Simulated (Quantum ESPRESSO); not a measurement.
Field gradients of Cs$_{2}$InBiF$_{6}$ from PBE PAW (JTH datasets; density from pw.x of a modified build of Quantum ESPRESSO, gradients reconstructed from it by a script). The input of pw.x:

```
&CONTROL
  calculation = 'scf'
  prefix = 'x'
  pseudo_dir = './pseudo'
  outdir = './out'
  tprnfor = .true.
/
&SYSTEM
  ibrav = 0
  nat = 10
  ntyp = 4
  ecutwfc = 45
  ecutrho = 180
  occupations = 'fixed'
  nbnd = 48
/
&ELECTRONS
  conv_thr = 1e-11
/
ATOMIC_SPECIES
Cs 132.905 Cs.GGA_PBE-JTH.UPF
In 114.818 In.GGA_PBE-JTH.UPF
Bi 208.980 Bi.GGA_PBE-JTH.UPF
F 18.998 F.GGA_PBE-JTH.UPF
CELL_PARAMETERS angstrom
    0.000000000000     4.931700000000     4.931700000000
    4.931700000000     0.000000000000     4.931700000000
    4.931700000000     4.931700000000     0.000000000000
ATOMIC_POSITIONS crystal
Cs     0.750000000000     0.750000000000     0.750000000000
Cs     0.250000000000     0.250000000000     0.250000000000
In     0.500000000000     0.500000000000     0.500000000000
Bi     0.000000000000     0.000000000000     0.000000000000
F      0.768260000000     0.231740000000     0.231740000000
F      0.231740000000     0.768260000000     0.768260000000
F      0.231740000000     0.768260000000     0.231740000000
F      0.768260000000     0.231740000000     0.768260000000
F      0.231740000000     0.231740000000     0.768260000000
F      0.768260000000     0.768260000000     0.231740000000
K_POINTS automatic
4 4 4 0 0 0
```
The cell comes from the Materials Project (a computed structure). It is Cs2InBiF6 in Fm-3m; whether this form has been observed was not checked. Stability against distortions was not tested.

Vzz is the sum of three terms, each taken along its main axis: the smooth valence density, the ions (nucleus and frozen core) with the augmentation charges of all other spheres, and the all-electron minus smooth density in the atom's own sphere. The split hangs on the datasets.  Cores are frozen. Against all-electron runs on small test molecules, this scheme's |Vzz| missed by −6 to +4 % (−29 % in KF) on F.

```
site                         smooth valence density  ions and other spheres  own sphere  Vzz (a.u.)
---------------------------  ----------------------  ----------------------  ----------  ----------
F (atoms 5, 6, 7, 8, 9, 10)                  -0.135                   0.246  (withheld)  (withheld)
```

Problem. Fill in the missing entries.

Solution. 
- F (atoms 5, 6, 7, 8, 9, 10), own sphere: 0.468
- F (atoms 5, 6, 7, 8, 9, 10), Vzz (a.u.): 0.579
